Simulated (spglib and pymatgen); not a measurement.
## ZrAlPt structure problem

Space group P-62c (No. 190); a = b = 7.040 Å, c = 7.435 Å, α = β = 90.00°, γ = 120.00°

```tsv
atom	site	symmetry	x	y	z
Zr	6h	m..	0.0162	0.6022	0.2500
Al	6g	.2.	0.0000	0.2542	0.0000
Pt	4f	3..	0.6667	0.3333	0.0224
Pt	2b	-6..	0.0000	0.0000	0.2500
```

Question: Compute the powder pattern for Ag Kα radiation (λ = 0.560885 Å).

Answer: Simulated powder pattern, Ag Kα, λ = 0.560885 Å (kinematic, ideal powder, no thermal factors, no anomalous dispersion; the 30 strongest lines at most, above 1 %, up to 2θ = 30°):

```tsv
2θ (°)	d (Å)	I/Imax (%)	hkl
9.14	3.520	86	(1 1 -2 0)
10.14	3.174	56	(1 0 -1 2)
10.56	3.048	5.2	(2 0 -2 0)
12.60	2.556	50	(1 1 -2 2)
13.67	2.357	100	(2 0 -2 2)
13.98	2.304	9.6	(2 1 -3 0)
14.03	2.296	7.0	(1 0 -1 3)
15.86	2.032	57	(3 0 -3 0)
16.46	1.959	59	(2 1 -3 2)
17.36	1.859	21	(0004)
18.34	1.760	23	(2 2 -4 0)
19.09	1.691	6.0	(3 1 -4 0)
19.65	1.644	19	(1 1 -2 4)
20.31	1.591	3.6	(2 2 -4 2)
21.00	1.539	18	(3 1 -4 2)
22.36	1.447	4.8	(2 1 -3 4)
22.94	1.410	5.2	(4 0 -4 2)
23.17	1.397	3.9	(3 1 -4 3)
23.60	1.372	32	(3 0 -3 4)
24.34	1.330	20	(4 1 -5 0)
24.74	1.309	36	(3 2 -5 2)
25.35	1.278	14	(2 2 -4 4)
25.87	1.253	6.2	(4 1 -5 2)
25.91	1.251	4.3	(3 1 -4 4)
25.94	1.249	6.4	(2 1 -3 5)
27.66	1.173	6.3	(3 3 -6 0)
28.02	1.159	15	(5 0 -5 2)
28.28	1.148	10	(2 0 -2 6)
29.53	1.101	7.9	(4 2 -6 2)
29.78	1.091	7.6	(2 1 -3 6)
```

Structure: Materials Project mp-567927, relaxed with DFT. (spglib and pymatgen; tolerance 0.01 Å.)
